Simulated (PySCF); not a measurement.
Gas-phase reaction: SnH2F2 + 2 H2 ⇌ SnH4 + 2 HF

Method: PySCF energies plus ideal-gas RRHO corrections (1 bar). † marks an energy on the PBE0/def2-TZVP geometry and frequencies; other levels use their own. CCSD(T) freezes the core. All species are closed-shell singlets. Sn: scalar-relativistic def2 core potential, no spin-orbit coupling. SnH2F2: computed as isolated molecules; such fragments, hydroxides, amides, oligomers or adducts are transient or little studied in the gas. CCSD(T) isn't extrapolated to the basis-set limit.

```csv
level,"ΔH°(298 K), kJ"
CCSD(T)/def2-TZVPP†,75
PBE/def2-SVP,104
PBE/def2-TZVP†,(withheld)
r2SCAN/def2-TZVP†,(withheld)
LDA/def2-TZVP†,78
ωB97M-V/def2-TZVP†,(withheld)
ωB97X-V/def2-TZVP†,109
```

**Question.** Complete the blanks.

**Answer.** 
- PBE/def2-TZVP†, ΔH°(298 K), kJ: 105
- r2SCAN/def2-TZVP†, ΔH°(298 K), kJ: 118
- ωB97M-V/def2-TZVP†, ΔH°(298 K), kJ: 101
